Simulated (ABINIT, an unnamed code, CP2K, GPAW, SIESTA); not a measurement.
# Li₂S (P1, 3 atoms in the cell) computed with different codes at matched settings

Band-structure calculation.

```
CELL_PARAMETERS angstrom
      0.00000     2.86000     2.86000
      2.86000     0.00000     2.86000
      2.86000     2.86000     0.00000
ATOMIC_POSITIONS crystal
  Li 0.24969 0.21607 0.25865
  Li 0.73156 0.75944 0.72872
  S  0.01875 0.02449 0.01263
```

Shared settings, as the unnamed code writes them: kpoints.mp_grid.grid = 5 5 5; scf.occupations.method = fermi_dirac; scf.occupations.width = 0.0015 Ry. Potentials and cutoffs stand in the table.

```csv
code,model,gap along the path (eV),smallest direct gap (eV),cutoff
GPAW,"PBE, GPAW PAW datasets PBE (gpaw-data 1.0.1)",3.28,4.07,600 eV
CP2K,"PBE, GPW, DZVP-MOLOPT-SR-GTH basis, GTH-PBE potentials (GTH_POTENTIALS)",3.59,4.01,grid 400 Ry
unnamed code,"PBE, default PAW files",3.29,4.08,default
SIESTA,"GGA PBE, numerical atomic orbitals TZP, PseudoDojo PBE standard norm-conserving potentials (rewritten from UPF to PSML)",3.36,4.17,grid 300 Ry
ABINIT,"PBE, norm-conserving pseudopotentials (PseudoDojo nc-sr-05 PBE standard)",3.29,4.07,37 Ha
```

The spread over the programs that give each value: gap along the path within 0.31 eV; smallest direct gap within 0.16 eV.

CP2K and SIESTA use small atom-centred bases, whose incompleteness enters pressures, forces and empty levels differently from a plane-wave cutoff.

In the gap along the path, CP2K stands apart from the plane-wave programs.

The starting cell has typed, rounded lattice constants, without a prior relaxation at this level. Its atoms were displaced at random from the sites of space group no. 225.

Left out of this page: Quantum ESPRESSO and FLEUR (not drawn, or without a comparable value).

Keys are those of the unnamed code.
